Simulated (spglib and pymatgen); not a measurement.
GdBi in Fm-3m

Space group Fm-3m (No. 225); a = b = c = 6.388 Å, α = β = γ = 90.00°

```json
[
 {"atom": "Gd", "site": "4a", "symmetry": "m-3m", "x": "0.0000", "y": "0.0000", "z": "0.0000"},
 {"atom": "Bi", "site": "4b", "symmetry": "m-3m", "x": "0.5000", "y": "0.5000", "z": "0.5000"}
]
```

### Question
Describe the stacking of atomic layers parallel to (110) and the surface mesh of an ideal cut.

### Answer
Surface mesh 4.517 Å × 6.388 Å, angle 90.0°, area 28.86 Å². The stacking repeats (up to a lateral shift) every 2.259 Å. Layers (atoms within 0.1 Å grouped), per mesh:

```csv
layer,height (Å),atoms,gap to next (Å)
1,0.00,Bi Gd,2.26
```

The structure is the DFT-relaxed one (GGA, GGA+U or r2SCAN) of Materials Project entry mp-614481. Analysis: spglib and pymatgen, 0.01 Å.
